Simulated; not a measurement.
# Stack of 1T-PdSeTe under Al2STe, unshifted in a perpendicular field, part 3 of 3

Wanted: the out-of-plane response of the stack of 1T-PdSeTe under Al2STe, unshifted. A positive field points along +c.

Plane-wave DFT, PBE-D4, built-in PAW.

So far. Step 8 (Single point, field -0.25 V/Å): The dipole is -0.255 e·Å, -0.221 e·Å from its value without field, and the gap 0.350 eV.

**9. Response, atoms held**

This step: plane-wave DFT, PBE-D4, built-in PAW; response to a field along the normal, atoms held.

The dipoles give the slope, and the difference of two potentials shows where the field is screened.

This step gave:

```yaml
equivalent_conductor_thickness_p_eps_0ae: 12.73 Å
distance_between_the_outer_atoms: 11.27 Å
```

Table of dipole of the cell by applied field:

```
applied field (V/Å)  dipole of the cell (e·Å)
             -0.250                    -0.255
             -0.030                   -0.0602
              0.000                   -0.0336
              0.030                  -0.00696
              0.150                    0.1000
              0.250                     0.190
```

Local field over the applied field, running mean. From the potentials at -0.03 and 0.03 V/Å; running mean over 2.5 Å. Local field over applied field against z:

z (Å), local field over applied field and a bar from the least value:
```
      4.5      0.995 ##############################
      5.0      0.988 ##############################
      5.5      0.969 #############################
      6.0      0.928 ############################
      6.5      0.843 #########################
      7.0      0.706 #####################
      7.5      0.537 ################
      8.0      0.363 ###########
      8.5      0.204 ######
      9.0      0.085 ###
      9.5      0.022 #
     10.0     -0.001 
     10.5     -0.004 
     11.0      0.006 
     11.5      0.040 #
     12.0      0.101 ###
     12.5      0.165 #####
     13.0      0.211 ######
     13.5      0.225 #######
     14.0      0.204 ######
     14.5      0.148 #####
     15.0      0.080 ##
     15.5      0.035 #
     16.0      0.036 #
     16.5      0.051 ##
     17.0      0.069 ##
     17.5      0.101 ###
     18.0      0.130 ####
     18.5      0.123 ####
     19.0      0.113 ###
     19.5      0.123 ####
     20.0      0.163 #####
     20.5      0.255 ########
     21.0      0.406 ############
     21.5      0.581 #################
     22.0      0.747 ######################
     22.5      0.876 ##########################
     23.0      0.950 #############################
     23.5      0.981 #############################
     24.0      0.994 ##############################
     24.5      0.998 ##############################
     25.0      0.999 ##############################
```

Electrons, planar mean, per unit field. The induced electron density by z:

```
z (Å)  induced electron density (e/Å³ per V/Å)
    5                                   5.9e-5
    6                                   3.7e-4
    7                                  0.00179
    8                                  0.00289
    9                                   6.7e-4
   10                                   3.5e-5
   11                                  -1.8e-4
   12                                  -5.3e-4
   13                                 -0.00118
   14                                  0.00147
   15                                   4.3e-4
   16                                   9.4e-5
   17                                  -7.0e-4
   18                                  -8.9e-5
   19                                   5.4e-4
   20                                  -5.7e-4
   21                                 -0.00313
   22                                 -0.00158
   23                                  -2.4e-4
   24                                  -2.8e-5
   25                                  -2.9e-6
```

The smaller of the gaps on the path and on the k-mesh, counted as 0 under 0.03 eV. The gap by applied field:

```
applied field (V/Å)  gap (eV)
             -0.250      0.35
             -0.030     0.317
              0.000     0.309
              0.030     0.299
              0.150     0.253
              0.250     0.210
```

By hand: between -0.03 and 0.03 V/Å the dipole changes by 0.05326 e·Å, a slope of 0.8877 e·Å²/V. A perfect conductor of thickness t has p = ε₀AEt, so t = 180.95 × 0.8877 / 12.620 = 12.73 Å (e/ε₀ = 180.95 V·Å, A in Å²).

The induced dipole is that of a conductor 12.73 Å thick.

**10. Varying the input**

This step: plane-wave DFT, PBE-D4, built-in PAW.

A run with a changed input: it repeats the earlier run at 0.03 V/Å with efield.dipole_correction from true to false.

Input file input.yaml:

```yaml
crystal:
  lattice:
    - [3.8174356719, 0.0, 0.0]
    - [-1.9087178359, 3.3059962692, 0.0]
    - [0.0, 0.0, 29.2679662647]
  atoms:
    - { symbol: Te, position: [0.6666666667, 0.3333333333, 0.3075034295] }
    - { symbol: Pd, position: [0.0, 0.0, 0.3570920339] }
    - { symbol: Se, position: [0.3333333333, 0.6666666667, 0.4013248614] }
    - { symbol: Te, position: [0.3333333333, 0.6666666667, 0.5248538189] }
    - { symbol: Al, position: [0.0, 0.0, 0.5730551669] }
    - { symbol: Al, position: [0.0, 0.0, 0.6604531783] }
    - { symbol: S, position: [0.3333333333, 0.6666666667, 0.6924965705] }
kpoints:
  mp_grid: { grid: [12, 12, 1] }
  band_path:
    path: [[0, 0, 0], [0.5, 0, 0], [0.33333333, 0.33333333, 0], [0, 0, 0]]
    npoints: 16
hamiltonian:
  xc: pbe
  dispersion: d4
scf:
  occupations: { method: fermi_dirac, width: 0.02585 }
  convergence: { dr2_threshold: 1.0e-10 }
efield:
  axis: 3
  dipole_correction: false
  ramp_position: 0.97
  ramp_width: 0.06
  amplitude: 0.03
output:
  write_potential: true
  write_density: true
  volumetric_format: npy
```

Started as:

```sh
$ dft run input.yaml --threads 4 --pin off --max-ram 6144MiB --backend cpu --events-out ev --progress --plain --runs-dir out
```

Numbers of over 12 decimals in the logs are rounded to 6 here.

The program printed:

```text
[...]
Crystal: 7 atoms, lattice volume = 369.374 Å³
Basis set: ecut = 420 eV, 7249 PW (Γ)
Bands: 47, of which v1, the nominal top of the filled ones, is band 39 counted from 1 (38 counted from 0)
Symmetry: 6 space group operations
[...]
k-points: 19 of 144 (time reversal used)
[...]
SCF iter   1: F=—  HF=-28383.920561 eV  |F-HF|=—  |Δ(HF+E_count)|=         —  Δρ=2.17e-3  dr2=7.41e-2  ethr=1.77e-3  p=-0.053 e·Å  V_vac-E_F(+/−)=5.25/4.38 eV  ⟨swp⟩=10.8  Hψ=4312  notcnv=0  defer=1
[...]
SCF iter  13: F=-28383.914654 eV  HF=-28383.914654 eV  |F-HF|=8.73e-11  |Δ(HF+E_count)|=  1.53e-10  Δρ=8.91e-8  dr2=9.06e-11  ethr=1.00e-12  p=-0.012 e·Å  V_vac-E_F(+/−)=5.03/4.21 eV  ⟨swp⟩=11.5  Hψ=2868  notcnv=0
SCF 1 converged in 13 iterations: F = -28383.914654 eV  dr2 = 9.06e-11
[...]
SCF converged after 13 iterations
Free energy (F): -28383.914654 eV
[...]
Internal energy: -28383.914592 eV  (E = F + TS)
E sigma→0 (E₀):  -28383.914623 eV
Entropy (-TS):   -0.000061 eV (-0.009 meV/atom)
Fermi energy:    1.438277 eV
Dipole field:    D = -0.006039 V/Å  (p = -0.012327 e·Å, saw-weighted)
Work function:   not extracted (applied field tilts the vacuum); planar V_es + V_field profile in the machine report
[...]
--- Band table (eV; the first three rows and the last of 19) ---
  k-point 0: bands = [... 35 lower, 1.1733, 1.1733, 1.3035, 1.3035, 2.8527, 3.2622, 3.2622, 5.0005, ... 4 higher]
  k-point 1: bands = [... 35 lower, 0.8246, 1.0564, 1.0809, 1.2029, 2.7842, 3.1671, 3.1677, 4.7754, ... 4 higher]
  k-point 2: bands = [... 35 lower, 0.3662, 0.7188, 0.9549, 1.1219, 1.9398, 2.9974, 3.5790, 4.3222, ... 4 higher]
  k-point 18: bands = [... 35 lower, -0.9464, -0.6552, -0.5443, -0.2687, 1.6382, 2.2173, 2.5686, 4.3703, ... 4 higher]
```

Wall time 9.7 s (4 threads of Intel Xeon 6975P-C (Granite Rapids), shared host); peak memory 1.1 GiB; 37 s of CPU time.

```
                               quantity  this run  earlier run  difference
          dipole along the normal (e·Å)  -0.01233    -0.006962     -0.0054
                gap along the path (eV)    0.3010       0.2990      0.0020
smallest direct gap along the path (eV)    0.6890       0.6877      0.0013
```

With the dipole correction off, the periodic images add a field of their own to the typed one.

What moves beyond 0.01 in its unit (for the dipole 0.5 % and 5e-5 e·Å): dipole along the normal (-0.00537 e·Å).

These numbers are not those of the isolated slab.

**11. The same run with other settings: efield.ramp_width = 0.15**

Another changed input: it repeats the earlier run at 0.03 V/Å with efield.ramp_width from 0.06 to 0.15.

Edit input.yaml of step 10 so:

```diff
@@ -26,5 +26,5 @@
   axis: 3
-  dipole_correction: false
+  dipole_correction: true
   ramp_position: 0.97
-  ramp_width: 0.06
+  ramp_width: 0.15
   amplitude: 0.03
```

The program printed:

```text
[...]
Crystal: 7 atoms, lattice volume = 369.374 Å³
Basis set: ecut = 420 eV, 7249 PW (Γ)
Bands: 47, of which v1, the nominal top of the filled ones, is band 39 counted from 1 (38 counted from 0)
Symmetry: 6 space group operations
[...]
k-points: 19 of 144 (time reversal used)
[...]
SCF iter   1: F=—  HF=-28388.322637 eV  |F-HF|=—  |Δ(HF+E_count)|=         —  Δρ=7.89e-2  dr2=4.93e1  ethr=3.10e-3  p=0.028 e·Å  D=1.39e-2 V/Å  ΔV_dip=-0.41 eV  dr2_dipole=5.22e0  V_vac-E_F(+/−)=4.59/4.27 eV  ⟨swp⟩=9.7  Hψ=4153  notcnv=0
[...]
SCF iter  16: F=-28383.914632 eV  HF=-28383.914632 eV  |F-HF|=9.09e-11  |Δ(HF+E_count)|=  6.11e-10  Δρ=8.29e-8  dr2=2.86e-11  ethr=1.00e-12  p=-0.007 e·Å  D=-3.42e-3 V/Å  ΔV_dip=0.10 eV  dr2_dipole=5.17e-14  V_vac-E_F(+/−)=5.08/4.25 eV  ⟨swp⟩=15.0  Hψ=3098  notcnv=0
WARN: efield: at this solve's end the planar-averaged density reaches 1.59e-5 e/Å³ inside the ramp window [0.9358, 0.1542] (bound 1e-5 e/Å³), and -8.58e-6 e/Å³ on another of its planes; by the running means of the window's planes the mean density over a ramp is at most 1.22e-5 e/Å³, which is held to the bound (the quickstart, § The vacuum guard, A window that rings); the window's nearer edge stands 4.49 Å from this s [...]
SCF 1 converged in 16 iterations: F = -28383.914632 eV  dr2 = 2.86e-11
[...]
SCF converged after 16 iterations
Free energy (F): -28383.914632 eV
[...]
Internal energy: -28383.914568 eV  (E = F + TS)
E sigma→0 (E₀):  -28383.914600 eV
Entropy (-TS):   -0.000063 eV (-0.009 meV/atom)
Fermi energy:    1.391715 eV
Dipole field:    D = -0.003418 V/Å  (p = -0.006977 e·Å, saw-weighted, corrected)
Work function:   not extracted (applied field tilts the vacuum); planar V_es + V_field profile in the machine report
[...]
Vacuum region:   at the solve's end the planar-averaged density reaches 1.59e-5 e/Å³ inside the ramp window [0.9358, 0.1542] (bound 1e-5 e/Å³), and -8.58e-6 e/Å³ on another of its planes; by the running means of the window's planes the mean density over a ramp is at most 1.22e-5 e/Å³, which is held to the bound (the quickstart, § The vacuum guard, A window that rings)
[...]
--- Band table (eV; the first three rows and the last of 19) ---
  k-point 0: bands = [... 35 lower, 1.1274, 1.1274, 1.2580, 1.2580, 2.8110, 3.2146, 3.2146, 4.9557, ... 4 higher]
  k-point 1: bands = [... 35 lower, 0.7785, 1.0116, 1.0344, 1.1563, 2.7366, 3.1201, 3.1254, 4.7330, ... 4 higher]
  k-point 2: bands = [... 35 lower, 0.3190, 0.6746, 0.9076, 1.0758, 1.8922, 2.9499, 3.5373, 4.2794, ... 4 higher]
  k-point 18: bands = [... 35 lower, -0.9915, -0.7029, -0.5872, -0.3149, 1.5907, 2.1705, 2.5249, 4.3272, ... 4 higher]
```

Elapsed: 11 s, on 4 threads; peak memory 1.1 GiB.

Numbers from this step:

- dipole along the normal: -0.006977 e·Å
- gap along the path: 0.2990 eV
- smallest direct gap along the path: 0.6877 eV
- gap, the smaller of path and mesh: 0.2990 eV

The electronic bands at the labelled points (eV, zero at the Fermi level of the run, which the smearing sets inside the gap):

```
  point  band 36  band 37  band 38  band 39  band 40  band 41  band 42  band 43
      Γ    -0.26    -0.26    -0.13    -0.13     1.42     1.82     1.82     3.56
halfway    -1.21    -1.11    -0.89    -0.64     0.30     1.46     1.74     2.71
      M    -2.13    -2.10    -1.72    -1.60     0.82     1.15     1.45     2.07
halfway    -2.45    -2.05    -1.97    -1.51     0.53     0.96     1.41     2.69
      K    -2.38    -2.09    -1.98    -1.71     0.20     0.78     1.13     2.94
halfway    -1.70    -1.64    -1.15    -0.48     0.52     0.80     2.29     2.98
      Γ    -0.26    -0.26    -0.13    -0.13     1.42     1.82     1.82     3.56
```

```
                               quantity   this run  earlier run  difference
          dipole along the normal (e·Å)  -0.006977    -0.006962     -1.6e-5
                gap along the path (eV)     0.2990       0.2990     -4.0e-6
smallest direct gap along the path (eV)     0.6877       0.6877     -2.0e-6
```

Nothing in the table moves by 0.01 in its unit (for the dipole 0.5 % and 5e-5 e·Å).

**12. Outcome**

```json
{
 "gap without field": "0.309 eV",
 "ionisation energy, upper face": "5.00 eV",
 "electron affinity, upper face": "4.69 eV",
 "step between the vacuum levels": "0.482 eV",
 "equivalent conductor thickness, atoms held": "12.7 Å"
}
```

The induced dipole equals that of a perfect conductor 12.73 Å thick, while the outer atoms lie 11.27 Å apart; an out-of-plane ε follows only once a thickness t is chosen, by 1 − 1/ε = 12.73 Å / t. The two faces differ: the vacuum level above lies 0.48 eV higher than the one below. The gap goes from 0.31 eV to 0.35 eV at -0.25 V/Å. With the field reversed the gap is 0.21 eV at 0.25 V/Å. Semilocal functionals give gaps that are too small, and excitons are not included. Spin-orbit coupling is left out, which matters for the bands of elements this heavy.

[Logs are printed without paths, hosts, clocks, repeated set-up lines and the standing remarks that a program may print on its own settings, such as how far it seeks lower states.]

[Hosts, paths, dates, database ids (printed as entryN), source tags and the programs' standing remarks are cut or masked in the printed files.]

[Maps of the electrostatic potential energy from the program leave out the sawtooth potential of an applied field or a dipole correction, so their vacuum need not be flat; planar profiles and work functions include it.]
